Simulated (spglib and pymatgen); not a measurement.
Space group Cmcm (No. 63); a = 4.3575 Å, b = 11.0947 Å, c = 8.0572 Å, α = β = γ = 90.00°

| atom | site | symmetry | x | y | z |
|---|---|---|---|---|---|
| Sr | 4c | m2m | 0.0000 | 0.0605 | 0.2500 |
| In | 8f | m.. | 0.0000 | 0.3433 | 0.0537 |
| Ir | 4c | m2m | 0.0000 | 0.2181 | 0.7500 |

The cell is strained by -3 % along [100]; perpendicular directions and fractional coordinates are kept.

Q: What space group results, and how do the sites split?

A: Orthorhombic, point group mmm (order 8, from 8), Pearson symbol oS16. Geometry alone; nothing is said of energy. Sites in one of the equivalent settings:

Space group Cmcm (No. 63); a = 4.2268 Å, b = 11.0947 Å, c = 8.0572 Å, α = β = γ = 90.00°

```
atom  site  symmetry       x       y       z
----  ----  --------  ------  ------  ------
Sr      4c       m2m  0.0000  0.0605  0.2500
In      8f       m..  0.0000  0.3433  0.0537
Ir      4c       m2m  0.0000  0.2181  0.7500
```

The structure is the DFT-relaxed one (GGA, GGA+U or r2SCAN) of Materials Project entry mp-20497. (spglib and pymatgen; tolerance 0.01 Å.)
